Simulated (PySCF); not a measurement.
Gas-phase reaction: 4 (CH3)3SiH ⇌ 4 SiH4 + 3 C4H8 (isobutene)

Method: PySCF energies plus ideal-gas RRHO corrections (1 bar). † marks an energy on the PBE0/def2-TZVP geometry and frequencies; other levels use their own. MP2 freezes the core. 6-31G* has spherical d functions here. All species are closed-shell singlets. B3LYP is the form with VWN-RPA correlation. MP2 isn't extrapolated to the basis-set limit.

```json
[
 {"level": "B3LYP/6-31G*", "ΔH°(298 K), kJ": "(withheld)"},
 {"level": "B3LYP/def2-TZVP†", "ΔH°(298 K), kJ": "595"},
 {"level": "BLYP/def2-TZVP†", "ΔH°(298 K), kJ": "(withheld)"},
 {"level": "M06-2X/def2-TZVP†", "ΔH°(298 K), kJ": "689"},
 {"level": "MP2/def2-SVP†", "ΔH°(298 K), kJ": "594"},
 {"level": "MP2/def2-TZVPP†", "ΔH°(298 K), kJ": "699"},
 {"level": "PBE/def2-TZVP†", "ΔH°(298 K), kJ": "655"},
 {"level": "PBE0/def2-SVP†", "ΔH°(298 K), kJ": "(withheld)"},
 {"level": "PBE0/def2-TZVP", "ΔH°(298 K), kJ": "(withheld)"},
 {"level": "LDA/def2-TZVP†", "ΔH°(298 K), kJ": "739"}
]
```

Q: Complete the blanks.

A: 
- B3LYP/6-31G*, ΔH°(298 K), kJ: 568
- BLYP/def2-TZVP†, ΔH°(298 K), kJ: 549
- PBE0/def2-SVP†, ΔH°(298 K), kJ: 653
- PBE0/def2-TZVP, ΔH°(298 K), kJ: 690
